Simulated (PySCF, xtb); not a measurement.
W(O)(S)(Cl)(SH) (ClHOS2W), SMILES [SH][W](=[O])(=[S])[Cl], multiplicity 1.

GFN2-xTB (xtb) at its own geometry gives an orbital gap of 1.92 eV and a dipole moment of 4.55 D.

Geometry: B3LYP-D3(BJ)/def2-SVP. The multiplicity is an assumed one; no other spin state was optimised. The structure was generated by enumeration; whether it is a known compound was not checked. The def2 effective core potentials stand for the cores of W; spin–orbit coupling is left out. Other conformers were not sampled.

### Question
What does PySCF with ωB97X/def2-TZVP give? (Estimate from the structure and the level; the computed values follow.)

### Answer
gap 8.95 eV (levels -10.40 and -1.45 eV), dipole 2.33 D.
